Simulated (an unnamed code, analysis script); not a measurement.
# Fixed-spin-moment curve of MnPt, part 2 of 2

Is MnPt magnetic, nearly magnetic or plainly paramagnetic? E(M) and M(B) tell.

unnamed code; PBE, PAW set soft_1.

So far. Step 4 (Without spin): The free collinear run lies 916 meV below it. Step 6 (Total moment fixed at 0.556 μB): The energy is -95.8 meV from the state without spin, and the largest site carries 0.724 μB, while atom no. 2 (Pt) stands against the total with -0.16 μB.

## (7) Total moment fixed at 1.111 μB

Level of this step: unnamed-code DFT, collinear, total moment fixed by two Fermi levels; PBE, PAW set soft_1; PAW set soft_1 (unnamed code).

The input, input.yaml:

```yaml
crystal:
  lattice:
    - [2.83, 0.0, 0.0]
    - [0.0, 2.83, 0.0]
    - [0.0, 0.0, 3.66]
  atoms:
    - { symbol: Mn, position: [0.0, 0.0, 0.0], spin: 1.111 }
    - { symbol: Pt, position: [0.5, 0.5, 0.5] }
magnetization:
  spin_polarized: true
  initial_magnetization: 1.111
  spin_locking: { lock_magnetization: hard }
kpoints:
  mp_grid: { grid: [14, 14, 11] }
hamiltonian:
  xc: pbe
  pseudopotentials: { kind: paw, paw: { folder: soft_1 } }
scf:
  occupations: { method: fermi_dirac, width: 0.05 }
  max_iter: 120
  convergence: { dr2_threshold: 1.0e-08 }
  lower_state_search: "off"
basis:
  ecutwfc: 420.0
```

Command:

```bash
dft run input.yaml --threads 1 --pin off --max-ram 2560MiB --backend cpu --events-out ev --progress --plain --runs-dir out
```

Numbers of over 12 decimals in the logs are rounded to 6 here.

What it wrote:

```text
[...]
Crystal: 2 atoms, lattice volume = 29.313 Å³
Basis set: ecut = 420 eV, 545 PW (Γ)
Bands: 22, of which v1, the nominal top of the filled ones, is band 17 counted from 1 (16 counted from 0)
Symmetry: 16 space group operations
[...]
k-points: 216 of 2156
[...]
Starting moments: Σ|m| = 1.111 μB on 1 of 2 sites
[...]
Magnetization: 1.1110 μB (17.0555 up, 15.9445 down)
Absolute magnetization: 1.4662 μB (∫|ρ↑−ρ↓|, with the PAW one-centre terms)
[...]
Per-site moments (μB) at R_I (Å): [(1.249394, 1.118579), (-0.124379, 1.118579)]
Free energy (F): -16423.461517 eV
[...]
Internal energy: -16423.435927 eV  (E = F + TS)
E sigma→0 (E₀):  -16423.448722 eV
Entropy (-TS):   -0.025590 eV (-12.795 meV/atom)
Fermi energy:    19.258170 (↑ 19.029305, ↓ 19.487035) eV
[...]
[key lines of the parts left out:]
SCF converged after 16 iterations
```

It took 21 s on 1 thread of Arm Neoverse V1, shared host; peak memory 0.42 GiB.

The energy is -219 meV from the state without spin, and the largest site carries 1.25 μB, while atom no. 2 (Pt) stands against the total with -0.12 μB.

## (8) Total moment fixed at 2.778 μB

input.yaml, the sections that differ from step 7:

```yaml
crystal:
  lattice:
    - [2.83, 0.0, 0.0]
    - [0.0, 2.83, 0.0]
    - [0.0, 0.0, 3.66]
  atoms:
    - { symbol: Mn, position: [0.0, 0.0, 0.0], spin: 2.778 }
    - { symbol: Pt, position: [0.5, 0.5, 0.5] }
magnetization:
  spin_polarized: true
  initial_magnetization: 2.778
  spin_locking: { lock_magnetization: hard }
# kpoints, hamiltonian, scf, basis: as in step 7
```

What it wrote:

```text
[...]
Crystal: 2 atoms, lattice volume = 29.313 Å³
Basis set: ecut = 420 eV, 545 PW (Γ)
Bands: 22, of which v1, the nominal top of the filled ones, is band 17 counted from 1 (16 counted from 0)
Symmetry: 16 space group operations
[...]
k-points: 216 of 2156
[...]
Starting moments: Σ|m| = 2.778 μB on 1 of 2 sites
[...]
Magnetization: 2.7780 μB (17.8890 up, 15.1110 down)
Absolute magnetization: 2.9763 μB (∫|ρ↑−ρ↓|, with the PAW one-centre terms)
[...]
Per-site moments (μB) at R_I (Å): [(2.718415, 1.118579), (0.066290, 1.118579)]
Free energy (F): -16423.854112 eV
[...]
Internal energy: -16423.822632 eV  (E = F + TS)
E sigma→0 (E₀):  -16423.838372 eV
Entropy (-TS):   -0.031480 eV (-15.740 meV/atom)
Fermi energy:    19.303023 (↑ 19.023364, ↓ 19.582682) eV
[...]
[key lines of the parts left out:]
SCF converged after 14 iterations
```

The job ended after 18 s (1 thread; peak memory 0.42 GiB).

The energy is -612 meV from the state without spin, and the largest site carries 2.72 μB.

## (9) Total moment fixed at 5 μB

input.yaml, the sections that differ from step 8:

```yaml
crystal:
  lattice:
    - [2.83, 0.0, 0.0]
    - [0.0, 2.83, 0.0]
    - [0.0, 0.0, 3.66]
  atoms:
    - { symbol: Mn, position: [0.0, 0.0, 0.0], spin: 5.0 }
    - { symbol: Pt, position: [0.5, 0.5, 0.5] }
magnetization:
  spin_polarized: true
  initial_magnetization: 5.0
  spin_locking: { lock_magnetization: hard }
# kpoints, hamiltonian, scf, basis: as in step 8
```

What it wrote:

```text
[...]
Crystal: 2 atoms, lattice volume = 29.313 Å³
Basis set: ecut = 420 eV, 545 PW (Γ)
Bands: 23, of which v1, the nominal top of the filled ones, is band 17 counted from 1 (16 counted from 0)
Symmetry: 16 space group operations
[...]
k-points: 216 of 2156
[...]
Starting moments: Σ|m| = 5 μB on 1 of 2 sites
[...]
Magnetization: 5.0000 μB (19.0000 up, 14.0000 down)
Absolute magnetization: 5.0002 μB (∫|ρ↑−ρ↓|, with the PAW one-centre terms)
[...]
Per-site moments (μB) at R_I (Å): [(4.111216, 1.118579), (0.604361, 1.118579)]
Free energy (F): -16423.820661 eV
[...]
Internal energy: -16423.813408 eV  (E = F + TS)
E sigma→0 (E₀):  -16423.817035 eV
Entropy (-TS):   -0.007253 eV (-3.626 meV/atom)
Fermi energy:    19.725642 (↑ 20.675644, ↓ 18.775640) eV
[...]
[key lines of the parts left out:]
SCF converged after 12 iterations
```

Elapsed: 20 s, on 1 thread; peak memory 0.44 GiB.

The energy is -578 meV from the state without spin, and the largest site carries 4.11 μB.

The other 5 runs of this kind were made alike; their results stand in the table below.

## (10) No field, tight threshold

A field gives a second route to the same curve. A thousand tesla shift each spin by 58 meV, and the threshold is tightened so that small induced moments are resolved.

input.yaml, the sections that differ from step 9:

```yaml
crystal:
  lattice:
    - [2.83, 0.0, 0.0]
    - [0.0, 2.83, 0.0]
    - [0.0, 0.0, 3.66]
  atoms:
    - { symbol: Mn, position: [0.0, 0.0, 0.0], spin: 3.73 }
    - { symbol: Pt, position: [0.5, 0.5, 0.5] }
magnetization:
  spin_polarized: true
scf:
  occupations: { method: fermi_dirac, width: 0.05 }
  max_iter: 120
  convergence: { dr2_threshold: 1.0e-10 }
  lower_state_search: "off"
# kpoints, hamiltonian, basis: as in step 9
```

What it wrote:

```text
[...]
Crystal: 2 atoms, lattice volume = 29.313 Å³
Basis set: ecut = 420 eV, 545 PW (Γ)
Bands: 23, of which v1, the nominal top of the filled ones, is band 17 counted from 1 (16 counted from 0)
Symmetry: 16 space group operations
[...]
k-points: 216 of 2156
[...]
Starting moments: Σ|m| = 3.73 μB on 1 of 2 sites
[...]
SCF converged after 14 iterations
Magnetization: 4.1683 μB (18.5842 up, 14.4158 down)
Absolute magnetization: 4.2654 μB (∫|ρ↑−ρ↓|, with the PAW one-centre terms)
[...]
Per-site moments (μB) at R_I (Å): [(3.727038, 1.118579), (0.365570, 1.118579)]
Free energy (F): -16424.158234 eV
[...]
Internal energy: -16424.147662 eV  (E = F + TS)
E sigma→0 (E₀):  -16424.152948 eV
Entropy (-TS):   -0.010572 eV (-5.286 meV/atom)
Fermi energy:    19.336539 eV
[...]
```

Run time: 19 s. Hardware: 1 thread; peak memory 0.44 GiB.

The net moment is 4.17 μB a cell.

## (11) Field of 1500 T

input.yaml, as its differences from that of step 10:

```diff
@@ -10,2 +10,3 @@
   spin_polarized: true
+  magnetic_field: 1500.0
 kpoints:
```

What it wrote:

```text
[...]
Crystal: 2 atoms, lattice volume = 29.313 Å³
Basis set: ecut = 420 eV, 545 PW (Γ)
Bands: 23, of which v1, the nominal top of the filled ones, is band 17 counted from 1 (16 counted from 0)
Symmetry: 16 space group operations
[...]
k-points: 216 of 2156
[...]
Starting moments: Σ|m| = 3.73 μB on 1 of 2 sites
[...]
SCF converged after 15 iterations
Magnetization: 4.2950 μB (18.6475 up, 14.3525 down)
Absolute magnetization: 4.3731 μB (∫|ρ↑−ρ↓|, with the PAW one-centre terms)
[...]
Per-site moments (μB) at R_I (Å): [(3.794341, 1.118579), (0.405503, 1.118579)]
Free energy (F): -16424.525732 eV
[...]
Internal energy: -16424.515667 eV  (E = F + TS)
E sigma→0 (E₀):  -16424.520699 eV
Entropy (-TS):   -0.010064 eV (-5.032 meV/atom)
Fermi energy:    19.359571 eV
[...]
```

Wall time 20 s (1 thread); peak memory 0.44 GiB.

The net moment is 4.29 μB a cell.

2 more runs differ from these in the same keys alone and are tabled below.

## (12) A run with settings changed

A test of how the program answers to a changed input.

input.yaml, the sections that differ from step 11:

```yaml
crystal:
  lattice:
    - [2.83, 0.0, 0.0]
    - [0.0, 2.83, 0.0]
    - [0.0, 0.0, 3.66]
  atoms:
    - { symbol: Mn, position: [0.0, 0.0, 0.0], spin: 2.778 }
    - { symbol: Pt, position: [0.5, 0.5, 0.5] }
magnetization:
  spin_polarized: true
  initial_magnetization: 2.778
  spin_locking: { lock_magnetization: hard }
  spin_spiral: { q: [0.25, 0, 0] }
scf:
  occupations: { method: fermi_dirac, width: 0.05 }
  max_iter: 100
  convergence: { dr2_threshold: 1.0e-08 }
  lower_state_search: "off"
# kpoints, hamiltonian, basis: as in step 11
```

Command:

```bash
dft run input.yaml --threads 2 --pin off --max-ram 5120MiB --backend cpu --events-out ev --progress --plain --runs-dir out
```

What it wrote:

```text
Error: inconsistent input (magnetization.spin_spiral, magnetization.noncollinear): requires noncollinear: true — a spiral's moments turn, which one axis of spin cannot hold; set noncollinear: true in the place of spin_polarized
```

Run time: 0.03 s. Hardware: 2 threads; peak memory 0.031 GiB.

The run ended with an error.

The program's message: “Error: inconsistent input (magnetization.spin_spiral, magnetization.noncollinear): requires noncollinear: true — a spiral's moments turn, which one axis of spin cannot hold; set noncollinear: true in …”

The change that led to it: magnetization = {"spin_spiral": {"q": [0.25, 0, 0]}}.

## (13) Side runs that gave no result

| changed | outcome |
| --- | --- |
| scf.occupations | refused or stopped by the program |

## (14) The curves

Energy less the state without spin against total moment:

```tsv
total moment (μB/cell)	energy less the state without spin (meV/cell)
0.00	0
0.56	-95.8
1.11	-219
1.67	-347
2.22	-473
2.78	-612
3.33	-769
3.89	-893
4.44	-889
5.00	-578
```

The field that holds a moment is half the difference of the two Fermi levels over μB.

Field that holds the moment against total moment:

```tsv
total moment (μB/cell)	field that holds the moment (T)
0.56	-3518
1.11	-3954
1.67	-3996
2.22	-3881
2.78	-4831
3.33	-4699
3.89	-2540
4.44	3618
5.00	16412
```

Site moments:

```tsv
total (μB)	Mn no. 1 (μB)	Pt no. 2 (μB)
0.556	0.7243	-0.1632
1.111	1.249	-0.1244
1.667	1.727	-0.0421
2.222	2.19	0.0493
2.778	2.718	0.0663
3.333	3.167	0.153
3.889	3.552	0.29
4.444	3.87	0.4487
5	4.111	0.6044
```

Total moment against field:

```tsv
field (T)	total moment (μB/cell)
0	4.17
300	4.19
600	4.22
1500	4.30
```

The curve is far from quadratic already at the first moment, so no Stoner or Landau analysis is made.

## (15) Outcome

```json
{"state of the free run": "ferromagnetic", "net moment of the free run": "4.17 μB", "energy of the free run from the state without spin": "-916 meV a cell", "lowest of the fixed moments tried": "M = 3.889 μB, -893 meV", "dM/dB between 0 and 300 T": "0.0861 μB a cell per 1000 T"}
```

At this level the system is magnetic: the free run keeps 3.73 μB on the largest site. No other order was typed. The free run, at 4.17 μB, lies 916 meV under the state without spin and so below every fixed moment tried: the minimum falls between two of them. Among the fixed moments, E(M) falls 893 meV below the state without spin and is lowest near 3.889 μB on this grid. The field acts on spins alone. The 13 fixed-moment and field runs took 4.1 min of wall time, added up. Energies are free energies at a smearing of 0.05 eV, and with partly filled levels differences shift, at times strongly, as the smearing goes to zero. In doubt: the program's search for lower states was switched off, so a lower magnetic state than those reached may exist.

[Logs and program files are shortened in this print: banners, set-up blocks, solver, clock and traceback lines can be left out without a mark of their own.]

[Logs are printed without paths, hosts, clocks, repeated set-up lines and the standing remarks that a program may print on its own settings, such as how far it seeks lower states.]

[Hosts, paths, dates, database ids (printed as entryN), source tags and the programs' standing remarks are cut or masked in the printed files.]
